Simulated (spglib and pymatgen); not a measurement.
A powder of NdZnPO is trigonal.

Simulated powder pattern, Cu Kα, λ = 1.54184 Å (kinematic, ideal powder, no thermal factors, no anomalous dispersion; the 18 strongest lines at most, above 1 %, up to 2θ = 90°):

| 2θ (°) | I/Imax (%) |
|---|---|
| 8.50 | 13 |
| 25.68 | 15 |
| 25.86 | 21 |
| 26.34 | 15 |
| 28.17 | 100 |
| 29.47 | 80 |
| 32.72 | 28 |
| 34.47 | 34 |
| 34.61 | 17 |
| 38.82 | 46 |
| 45.32 | 78 |
| 52.81 | 13 |
| 53.92 | 24 |
| 54.22 | 16 |
| 54.99 | 14 |
| 56.72 | 12 |
| 58.16 | 43 |
| 73.27 | 13 |

**Question.** What lattice and cell parameters give these lines?

**Answer.** Centring R, a = b = 4.0023 Å, c = 31.2229 Å, α = β = 90.00°, γ = 120.00°. Lines: 8.50° (0003), 25.68° (0009), 25.86° (1 0 -1 1), 26.34° (0 1 -1 2), 28.17° (1 0 -1 4), 29.47° (0 1 -1 5), 32.72° (1 0 -1 7), 34.47° (0 0 0 12), 34.61° (0 1 -1 8), 38.82° (1 0 -1 10), 45.32° (1 1 -2 0), 52.81° (1 1 -2 9), 53.92° (1 0 -1 16), 54.22° (0 2 -2 4), 54.99° (2 0 -2 5), 56.72° (0 1 -1 17), 58.16° (1 1 -2 12), 73.27° (2 1 -3 4). The structure behind the pattern has space group R-3m, hexagonal axes (No. 166); the lines alone need not fix it.

Coordinates from mp-9518 of the Materials Project (computed, not measured). By spglib and pymatgen, symprec 0.01 Å.
